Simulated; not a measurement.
# CeSnO3 (model cell, started as cubic perovskite with Ce in the octahedra): phonons and vibrational spectra, part 2 of 3

Wanted: phonon frequencies of CeSnO3 (model cell, started as cubic perovskite with Ce in the octahedra) and what follows from them.

DFT PBEsol, scalar-relativistic, plane waves, PAW; PAW set soft_1.

So far. Step 3 (Relaxing to small forces for the phonons, k-mesh 8×8×8): The forces vanish by symmetry and the pressure is -0.007 GPa, within the tolerances set. The cell now holds 16.65 Å³/atom. The relaxed cell has a = 4.366 Å (conventional setting).

The structure was built from a prototype and need not be the compound's stable phase.

**4. A first phonon run**

The phonons are first tried on the mesh that the gap suggested.

input.yaml

```yaml
crystal:
  lattice:
    - [4.366378742, 0.0, 0.0]
    - [0.0, 4.366378742, 0.0]
    - [0.0, 0.0, 4.366378742]
  atoms:
    - { symbol: Sn, position: [0.0, 0.0, 0.0] }
    - { symbol: Ce, position: [0.5, 0.5, 0.5] }
    - { symbol: O, position: [0.5, 0.5, 0.0] }
    - { symbol: O, position: [0.5, 0.0, 0.5] }
    - { symbol: O, position: [0.0, 0.5, 0.5] }
kpoints:
  mp_grid: { grid: [8, 8, 8] }
hamiltonian:
  xc: pbesol
  pseudopotentials: { kind: paw, paw: { folder: soft_1 }, xc_functional: pbe }
scf:
  occupations: { method: fixed }
output:
  eigenvalues: true
phonons:
  method: dfpt
  dielectric: true
  rigid_motions: translations
```

On the command line:

```console
> dft run input.yaml --threads 8 --pin off --max-ram 16384MiB --backend cpu --events-out ev --progress --plain --runs-dir out
```

Numbers of over 12 decimals in the logs are rounded to 6 here.

Log:

```text
[...]
Crystal: 5 atoms, lattice volume = 83.246 Å³
Basis set: ecut = 420 eV, 1647 PW (Γ), exchange–correlation on 60×60×60 points (8 copies of the dense FFT grid, shifted against one another)
Bands: 27, of which v1, the nominal top of the filled ones, is band 22 counted from 1 (21 counted from 0)
Symmetry: 48 space group operations
k-points: 170 of 512 (irreducible under 2 space group operations, time reversal used)
[...]
optical modes at Γ + LO–TO along q̂ = [1.0000, 0.0000, 0.0000]:
      ω (cm⁻¹)  modes    IR ((D/Å)²/amu)
[...]
optical modes at Γ + LO–TO along q̂ = [0.0000, 1.0000, 0.0000]:
      ω (cm⁻¹)  modes    IR ((D/Å)²/amu)
[...]
optical modes at Γ + LO–TO along q̂ = [0.0000, 0.0000, 1.0000]:
      ω (cm⁻¹)  modes    IR ((D/Å)²/amu)
[...]
138.91      2             4.9943
        180.68      1             5.9779
        510.83      2            68.6801
        619.87      1            47.0456
[key lines of the parts left out:]
SCF converged after 13 iterations
Free energy (F): -14120.236658 eV
Fermi energy:    8.275314 eV
```

Run time: 28 s. Hardware: 8 threads of Intel Xeon 6975P-C (Granite Rapids), shared host; peak memory 2 GiB.

Numbers from this step:

| Quantity | Value |
| --- | --- |
| sum-rule residual before enforcement | 2.45e-5 eV/Å² |
| miss of the charge sum rule | 0.003207 e |
| estimated error of the dielectric tensor | 0.03273 |
| estimated error of the Born charges | 0.03464 e |
| point group | m-3m |
| highest optical mode at the zone centre (no LO-TO term) | 510.8 cm⁻¹ |
| lowest optical zone-centre mode | -196.6 cm⁻¹ |
| mean high-frequency dielectric constant | 8.603 |
| largest Born charge (third of the trace) | 5.210 e |
| top of the zone-centre spectrum with the field | 619.9 cm⁻¹ |

The highest optical mode at Γ without the field comes at 510.8 cm⁻¹, but the log warns of the mesh: “the force constants stand on the 8×8×8 k-mesh, whose period is 12.23 times the interband length at k = (0.0000, 0.0000, -0.5000), direct gap 1.198 eV, under 14: take them and everything formed from them as unconverged”.

**5. Relaxing to small forces for the phonons, k-mesh 12×12×12**

The k mesh is raised to 12×12×12 since a zone-centre run on the first mesh warned that it was too coarse for the force constants, and the cell is relaxed again on it.

input.yaml, the sections that differ from step 4:

```yaml
kpoints:
  mp_grid: { grid: [12, 12, 12] }
output:
  forces: true
  stress: true
  eigenvalues: true
  write_density: true
  write_potential: true
  elf: true
  volumetric_format: npy
relax:
  adjacent_minimum: "off"
  f_tol: 0.001
  max_steps: 60
  cell: { stress_tol: 0.01 }
# crystal, hamiltonian, scf: as in step 4
# phonons: removed
```

Log:

```text
[...]
Crystal: 5 atoms, lattice volume = 83.246 Å³
Basis set: ecut = 420 eV, 1647 PW (Γ), exchange–correlation on 60×60×60 points (8 copies of the dense FFT grid, shifted against one another)
Bands: 27, of which v1, the nominal top of the filled ones, is band 22 counted from 1 (21 counted from 0)
Symmetry: 48 space group operations
[...]
k-points: 84 of 1728
[...]
--- Relaxed structure (1 steps of the walk, 1 accepted, 1 SCFs on fresh bases) ---
[...]
cell:  # Å, volume = 83.2462 Å³
    - [4.366378742, 0.0, 0.0]
    - [0.0, 4.366378742, 0.0]
    - [0.0, 0.0, 4.366378742]
  atoms:
    - { symbol: Sn, position: [0.0, 0.0, 0.0] }
    - { symbol: Ce, position: [0.5, 0.5, 0.5] }
    - { symbol: O, position: [0.5, 0.5, 0.0] }
    - { symbol: O, position: [0.5, 0.0, 0.5] }
    - { symbol: O, position: [0.0, 0.5, 0.5] }
[key lines of the parts left out:]
SCF converged after 7 iterations
Free energy (F): -14120.236668 eV
Fermi energy:    8.275249 eV
P = ⅓ Tr σ = -0.0082 GPa (-0.082 kbar)
```

Run time: 2.8 s. Hardware: 8 threads; peak memory 0.63 GiB; 16 s of CPU time.

Little changed from the start: no atom moved by 0.005 Å and no cell edge by 0.1 %.

This step gave:

* pressure: -0.008235 GPa

The forces vanish by symmetry and the pressure is -0.008 GPa, within the tolerances set. The cell now holds 16.65 Å³/atom.

**6. Linear response at the zone centre**

The zone centre comes first: it holds the modes that light can see, as far as symmetry allows. The response to a homogeneous field gives the Born charges and the dielectric tensor.

input.yaml, the sections that differ from step 5:

```yaml
output:
  eigenvalues: true
phonons:
  method: dfpt
  dielectric: true
  rigid_motions: translations
# crystal, kpoints, hamiltonian, scf: as in step 5
# relax: removed
```

Log:

```text
[...]
Crystal: 5 atoms, lattice volume = 83.246 Å³
Basis set: ecut = 420 eV, 1647 PW (Γ), exchange–correlation on 60×60×60 points (8 copies of the dense FFT grid, shifted against one another)
Bands: 27, of which v1, the nominal top of the filled ones, is band 22 counted from 1 (21 counted from 0)
Symmetry: 48 space group operations
k-points: 518 of 1728 (irreducible under 2 space group operations, time reversal used)
[...]
SCF iter   1: F=—  HF=-14122.587845 eV  |F-HF|=—  |Δ(HF+E_count)|=         —  Δρ=9.69e-2  dr2=1.48e1  ethr=3.10e-3  ⟨swp⟩=3.1  Hψ=49422  notcnv=0  defer=754
[...]
SCF iter  13: F=-14120.236668 eV  HF=-14120.236668 eV  |F-HF|=3.64e-12  |Δ(HF+E_count)|=  3.67e-10  Δρ=1.24e-7  dr2=1.48e-11  ethr=1.00e-12  ⟨swp⟩=11.8  Hψ=95805  notcnv=0
SCF 1 converged in 13 iterations: F = -14120.236668 eV  dr2 = 1.48e-11
[...]
Bands: 23, of which v1, the nominal top of the filled ones, is band 22 counted from 1 (21 counted from 0)
k-points: 56 of 1728
[...]
Eigensolver: Dense (56 Hₖ)
SCF iter   1: F=—  HF=-14120.224485 eV  |F-HF|=—  |Δ(HF+E_count)|=         —  Δρ=2.58e-4  dr2=1.29e-5  ethr=1.00e-1
[...]
SCF iter   5: F=-14120.224485 eV  HF=-14120.224485 eV  |F-HF|=5.99e-9  |Δ(HF+E_count)|=   7.98e-9  Δρ=3.82e-6  dr2=8.35e-9  ethr=3.78e-10
SCF 1 converged in 5 iterations: F = -14120.224485 eV  dr2 = 8.35e-9
[...]
SCF converged after 13 iterations
Free energy (F): -14120.236668 eV
[...]
Internal energy: -14120.236668 eV  (E = F + TS)
E sigma→0 (E₀):  -14120.236668 eV
Fermi energy:    8.275251 eV
[...]
--- Band table (eV; the first three rows and the last of 518) ---
  k-point 0: bands = [... 18 lower, 6.7821, 8.2753, 8.2753, 8.2753, 10.9042, 11.4132, 11.4132, 11.4132, ... 1 higher]
  k-point 1: bands = [... 18 lower, 6.7627, 8.1007, 8.2705, 8.2705, 10.9023, 11.3823, 11.3823, 11.4125, ... 1 higher]
  k-point 2: bands = [... 18 lower, 6.7105, 7.6029, 8.2612, 8.2612, 10.8972, 11.3125, 11.3125, 11.4108, ... 1 higher]
  k-point 517: bands = [... 18 lower, 6.3961, 7.8132, 7.8132, 7.8132, 10.9336, 10.9336, 10.9336, 10.9372, ... 1 higher]
[...]
ASR residual: 4.619e-5 → 0.000e0 eV/Å²; symmetrization residual: 3.031e-6 eV/Å²
  ASR residual per site (eV/Å²): 2.86e-5 4.62e-5 2.27e-5 2.27e-5 2.27e-5
[...]
ε∞ (high-frequency dielectric tensor):
        8.606338     0.000000     0.000000
        0.000000     8.606338     0.000000
        0.000000     0.000000     8.606338
[...]
Born effective charges Z* (e; rows j = field, columns β = displacement):
    site 0:
         4.24895   -0.00000   -0.00000
        -0.00000    4.24895    0.00000
        -0.00000    0.00000    4.24895
    site 1:
         5.20857    0.00000   -0.00000
         0.00000    5.20857    0.00000
         0.00000    0.00000    5.20857
    site 2:
        -2.24180    0.00000    0.00000
        -0.00000   -2.24180    0.00000
         0.00000    0.00000   -4.97392
    site 3:
        -2.24180    0.00000    0.00000
         0.00000   -4.97392    0.00000
        -0.00000    0.00000   -2.24180
    site 4:
        -4.97392   -0.00000    0.00000
        -0.00000   -2.24180    0.00000
         0.00000    0.00000   -2.24180
  Z* charge neutrality: 7.528e-5 e pre-enforcement
[...]
optical modes at Γ without the LO–TO term, one row a degenerate level:
      ω (cm⁻¹)  modes    IR ((D/Å)²/amu)
       -196.61      3            63.9608
       -139.71      3             0.0000
        138.91      3             7.4858
        510.83      3           102.9882
  optical modes at Γ + LO–TO along q̂ = [1.0000, 0.0000, 0.0000]:
      ω (cm⁻¹)  modes    IR ((D/Å)²/amu)
       -196.61      2            42.6405
       -139.71      3             0.0000
        -45.73      1             5.1527
        138.91      2             4.9905
        180.63      1             5.9719
        510.83      2            68.6588
        619.80      1            47.0204
  optical modes at Γ + LO–TO along q̂ = [0.0000, 1.0000, 0.0000]:
      ω (cm⁻¹)  modes    IR ((D/Å)²/amu)
       -196.61      2            42.6405
       -139.71      3             0.0000
        -45.73      1             5.1527
        138.91      2             4.9905
        180.63      1             5.9719
        510.83      2            68.6588
        619.80      1            47.0204
  optical modes at Γ + LO–TO along q̂ = [0.0000, 0.0000, 1.0000]:
      ω (cm⁻¹)  modes    IR ((D/Å)²/amu)
       -196.61      2            42.6405
       -139.71      3             0.0000
        -45.73      1             5.1527
        138.91      2             4.9905
        180.63      1             5.9719
        510.83      2            68.6588
        619.80      1            47.0204
```

The job ended after 73 s (8 threads; peak memory 5.1 GiB).

Numbers from this step:

- sum-rule residual before enforcement: 4.62e-5 eV/Å²
- miss of the charge sum rule: 7.53e-5 e
- estimated error of the dielectric tensor: 0.02771
- estimated error of the Born charges: 0.01870 e
- mean high-frequency dielectric constant: 8.606
- largest Born charge (third of the trace): 5.209 e
- top of the zone-centre spectrum with the field: 619.8 cm⁻¹

Without the LO-TO term. Patterns of degenerate modes are one choice out of their space. Modes at Γ, with each element's share of the kinetic energy (negative means imaginary):

| mode | frequency (cm⁻¹) | symmetry | Sn % | Ce % | O % |
| --- | --- | --- | --- | --- | --- |
| 1 | -196.6 | T1u | 32 | 1 | 68 |
| 2 | -196.6 | T1u | 32 | 1 | 68 |
| 3 | -196.6 | T1u | 32 | 1 | 68 |
| 4 | -139.7 | T2u | 0 | 0 | 100 |
| 5 | -139.7 | T2u | 0 | 0 | 100 |
| 6 | -139.7 | T2u | 0 | 0 | 100 |
| 7 | 0.0 | acoustic | 39 | 46 | 16 |
| 8 | 0.0 | acoustic | 39 | 46 | 16 |
| 9 | 0.0 | acoustic | 39 | 46 | 16 |
| 10 | 138.9 | T1u | 30 | 47 | 23 |
| 11 | 138.9 | T1u | 30 | 47 | 23 |
| 12 | 138.9 | T1u | 30 | 47 | 23 |
| 13 | 510.8 | T1u | 0 | 6 | 94 |
| 14 | 510.8 | T1u | 0 | 6 | 94 |
| 15 | 510.8 | T1u | 0 | 6 | 94 |

Displacements in mode 1 (-196.6 cm⁻¹), the largest set to 1:
```
Sn1  0.01 -0.36  0.25
Ce2  0.00  0.05 -0.04
O3  -0.02  1.00 -0.13
O4  -0.02  0.19 -0.70
O5   0.00  1.00 -0.70
```

Displacements in mode 5 (-139.7 cm⁻¹), the largest set to 1:
```
Sn1  0.00  0.00  0.00
Ce2  0.00  0.00  0.00
O3   0.00 -0.67  0.00
O4   0.00  0.00  1.00
O5   0.00  0.67 -1.00
```

Optical modes at the zone centre, without and with the macroscopic field of the longitudinal modes; each column is sorted by frequency, so a row need not hold one and the same mode. Modes with and without the field, by row:

| rank among optical modes | no field (cm⁻¹) | q along (1, 0, 0) (cm⁻¹) |
| --- | --- | --- |
| 1 | -196.6 | -196.6 |
| 2 | -196.6 | -196.6 |
| 3 | -196.6 | -139.7 |
| 4 | -139.7 | -139.7 |
| 5 | -139.7 | -139.7 |
| 6 | -139.7 | -45.7 |
| 7 | 138.9 | 138.9 |
| 8 | 138.9 | 138.9 |
| 9 | 138.9 | 180.6 |
| 10 | 510.8 | 510.8 |
| 11 | 510.8 | 510.8 |
| 12 | 510.8 | 619.8 |

Born charge (rows field, columns displacement) (e), principal values of the symmetric part by kind of site:

| atom | atoms with these values | low | middle | high | mean |
| --- | --- | --- | --- | --- | --- |
| Sn1 | 1 | 4.25 | 4.25 | 4.25 | 4.25 |
| Ce2 | 1 | 5.21 | 5.21 | 5.21 | 5.21 |
| O3 | 3 | -4.97 | -2.24 | -2.24 | -3.15 |

In full for Ce2:

```
5.21 0.00 0.00
0.00 5.21 0.00
0.00 0.00 5.21
```

High-frequency dielectric tensor:

```
8.61 0.00 0.00
0.00 8.61 0.00
0.00 0.00 8.61
```

Transverse modes; imaginary modes are left out. Infrared lines, with heights relative to the strongest:

| position (cm⁻¹) | label | relative intensity |
| --- | --- | --- |
| 139 | T1u | 7.3 |
| 511 | T1u | 100 |

Before it was imposed, the acoustic sum rule was missed by 4.6e-5 eV/Å² and the charge sum rule by 7.5e-5 e. Small misses are needed for a sound result but don't prove that mesh and cutoff are converged. Against the first mesh the highest mode moved by +0.0 cm⁻¹. The lowest optical mode is imaginary, 196.6i cm⁻¹, so the energy falls along it.

(Part 2 of 3 ends here.)

[Logs are printed without paths, hosts, clocks, repeated set-up lines and the standing remarks that a program may print on its own settings, such as how far it seeks lower states.]

[Hosts, paths, dates, database ids (printed as entryN), source tags and the programs' standing remarks are cut or masked in the printed files.]
